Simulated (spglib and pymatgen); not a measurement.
Space group R-3m, hexagonal axes (No. 166); a = b = 5.528 Å, c = 13.055 Å, α = β = 90.00°, γ = 120.00°

```json
[
 {"atom": "Tb", "site": "6c", "symmetry": "3m", "x": "0.0000", "y": "0.0000", "z": "0.3743"},
 {"atom": "Al", "site": "9d", "symmetry": ".2/m", "x": "0.5000", "y": "0.5000", "z": "0.5000"},
 {"atom": "Fe", "site": "3a", "symmetry": "-3m", "x": "0.0000", "y": "0.0000", "z": "0.0000"}
]
```

### Question
Expand the sites to the full conventional cell.

### Answer
18 atoms, in fractional coordinates:

| atom | x | y | z |
|---|---|---|---|
| Tb | 0.0000 | 0.0000 | 0.3743 |
| Tb | 0.0000 | 0.0000 | 0.6257 |
| Tb | 0.3333 | 0.6667 | 0.0410 |
| Tb | 0.3333 | 0.6667 | 0.2924 |
| Tb | 0.6667 | 0.3333 | 0.7076 |
| Tb | 0.6667 | 0.3333 | 0.9590 |
| Al | 0.0000 | 0.5000 | 0.5000 |
| Al | 0.1667 | 0.3333 | 0.8333 |
| Al | 0.1667 | 0.8333 | 0.8333 |
| Al | 0.3333 | 0.1667 | 0.1667 |
| Al | 0.5000 | 0.0000 | 0.5000 |
| Al | 0.5000 | 0.5000 | 0.5000 |
| Al | 0.6667 | 0.8333 | 0.8333 |
| Al | 0.8333 | 0.1667 | 0.1667 |
| Al | 0.8333 | 0.6667 | 0.1667 |
| Fe | 0.0000 | 0.0000 | 0.0000 |
| Fe | 0.3333 | 0.6667 | 0.6667 |
| Fe | 0.6667 | 0.3333 | 0.3333 |

The structure is the DFT-relaxed one (GGA, GGA+U or r2SCAN) of Materials Project entry mp-1217687. Worked out with spglib and pymatgen to 0.01 Å.
